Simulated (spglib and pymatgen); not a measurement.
**HfSiOs in Ima2**

Space group Ima2 (No. 46); a = 7.3746 Å, b = 11.4241 Å, c = 6.6335 Å, α = 90.00°, β = 90.00°, γ = 90.00°

| atom | site | symmetry | x | y | z |
|---|---|---|---|---|---|
| Hf | 4b | m.. | 0.2500 | 0.6973 | 0.2947 |
| Hf | 4b | m.. | 0.2500 | 0.2794 | 0.2713 |
| Hf | 4b | m.. | 0.2500 | 0.0033 | 0.4165 |
| Si | 8c | 1 | 0.5065 | 0.1675 | 0.4952 |
| Si | 4b | m.. | 0.2500 | 0.0259 | 0.0063 |
| Os | 8c | 1 | 0.5276 | 0.1247 | 0.1217 |
| Os | 4a | ..2 | 0.0000 | 0.0000 | 0.7495 |

Describe the stacking of atomic layers parallel to (010) and the surface mesh of an ideal cut.

Surface mesh 6.633 Å × 7.375 Å, angle 90.0°, area 48.92 Å². The stacking repeats (up to a lateral shift) every 5.712 Å. Layers (atoms within 0.1 Å grouped), per mesh:

```json
[
 {"layer": "1", "height (Å)": "0.00", "atoms": "Os2", "gap to next (Å)": "0.49"},
 {"layer": "2", "height (Å)": "0.49", "atoms": "Si2", "gap to next (Å)": "0.34"},
 {"layer": "3", "height (Å)": "0.83", "atoms": "Hf", "gap to next (Å)": "0.27"},
 {"layer": "4", "height (Å)": "1.10", "atoms": "Hf", "gap to next (Å)": "0.67"},
 {"layer": "5", "height (Å)": "1.77", "atoms": "Hf", "gap to next (Å)": "0.27"},
 {"layer": "6", "height (Å)": "2.03", "atoms": "Hf", "gap to next (Å)": "0.34"},
 {"layer": "7", "height (Å)": "2.37", "atoms": "Si2", "gap to next (Å)": "0.49"},
 {"layer": "8", "height (Å)": "2.86", "atoms": "Os2", "gap to next (Å)": "1.13"},
 {"layer": "9", "height (Å)": "3.99", "atoms": "Si", "gap to next (Å)": "0.30"},
 {"layer": "10", "height (Å)": "4.29", "atoms": "Hf2 Os2", "gap to next (Å)": "0.30"},
 {"layer": "11", "height (Å)": "4.58", "atoms": "Si", "gap to next (Å)": "1.13"}
]
```

The structure is the DFT-relaxed one (GGA, GGA+U or r2SCAN) of Materials Project entry mp-1189249. By spglib and pymatgen, symprec 0.01 Å.
